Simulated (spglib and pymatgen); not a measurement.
```
CELL_PARAMETERS angstrom
      4.86958     2.81145     3.86205
     -4.86958     2.81145     3.86205
      0.00000    -5.62291     3.86205
ATOMIC_POSITIONS crystal
  Sr 0.25000 0.61873 0.88128
  Sr 0.75000 0.38127 0.11872
  Sr 0.88128 0.25000 0.61873
  Sr 0.11872 0.75000 0.38127
  Sr 0.61873 0.88128 0.25000
  Sr 0.38127 0.11872 0.75000
  In 0.25000 0.25000 0.25000
  In 0.75000 0.75000 0.75000
  Rh 0.50000 0.50000 0.50000
  Rh 0.00000 0.00000 0.00000
  O  0.04023 0.90556 0.71018
  O  0.95977 0.09444 0.28982
  O  0.71018 0.04023 0.90556
  O  0.28982 0.95977 0.09444
  O  0.90556 0.71018 0.04023
  O  0.09444 0.28982 0.95977
  O  0.78982 0.59444 0.45977
  O  0.21018 0.40556 0.54023
  O  0.59444 0.45977 0.78982
  O  0.40556 0.54023 0.21018
  O  0.45977 0.78982 0.59444
  O  0.54023 0.21018 0.40556
```

**Question.** Give it as an XYZ file.

**Answer.** 
```xyz
22
Lattice="4.8696 2.8115 3.8621 -4.8696 2.8115 3.8621 0.0000 -5.6229 3.8621" Properties=species:S:1:pos:R:3 pbc="T T T"
Sr    -1.7955    -2.5129     6.7586
Sr     1.7955     2.5129     4.8276
Sr     3.0740    -0.2985     6.7586
Sr    -3.0740     0.2985     4.8276
Sr    -1.2785     2.8115     6.7586
Sr     1.2785    -2.8115     4.8276
In     0.0000     0.0000     2.8965
In     0.0000     0.0000     8.6896
Rh     0.0000     0.0000     5.7931
Rh     4.8696     2.8115     3.8621
O     -4.2138    -1.3342     6.3954
O      4.2138     1.3342     5.1907
O      3.2624    -2.9821     6.3954
O     -3.2624     2.9821     5.1907
O      0.9514     4.3164     6.3954
O     -0.9514    -4.3164     5.1907
O      0.9514     1.3065     7.1217
O     -0.9514    -1.3065     4.4644
O      0.6558    -1.4772     7.1217
O     -0.6558     1.4772     4.4644
O     -1.6072     0.1707     7.1217
O      1.6072    -0.1707     4.4644
```

Structure: Materials Project mp-669389, relaxed with DFT. (spglib and pymatgen; tolerance 0.01 Å.)
